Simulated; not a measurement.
Molecule: AlH2 (charge 0, doublet). SMILES: [AlH2]
Structure (B3LYP-D3(BJ)/def2-TZVP minimum search):
```xyz
3

Al     0.0874     0.0163     0.0646
H     -0.3521    -1.4588    -0.3706
H     -0.7845     1.2463    -0.4697
```
Charge 0, spin multiplicity 2.

Computed values are from the program. Valence correlation only, unless marked. UHF or UKS for open shells. Spin-orbit coupling is left out. Non-relativistic. CBS marks a two-point X^-3 extrapolation of the correlation energy; Hartree-Fock from the larger set (for Q and 5 zeta extrapolated as (X+1)exp(-9√X)).

**Question.** What is the vertical ionisation energy (to the singlet) at CCSD(T)/CBS(aug-cc-pV(T+d)Z,aug-cc-pV(Q+d)Z)?

**Answer.** 7.87 eV.

**Question.** What is the T1 diagnostic at CCSD/cc-pV(5+d)Z?

**Answer.** 0.015.

**Question.** What is the atomisation energy De at CCSD(T)/CBS(cc-pV(Q+d)Z,cc-pV(5+d)Z)?

**Answer.** 125.2 kcal/mol.

**Question.** What is the dipole moment at CCSD(T)/aug-cc-pV(D+d)Z?

**Answer.** 0.46 D.

**Question.** What is the total energy at CCSD(T)/CBS(cc-pV(Q+d)Z,cc-pV(5+d)Z)?

**Answer.** -243.1345 Eh.
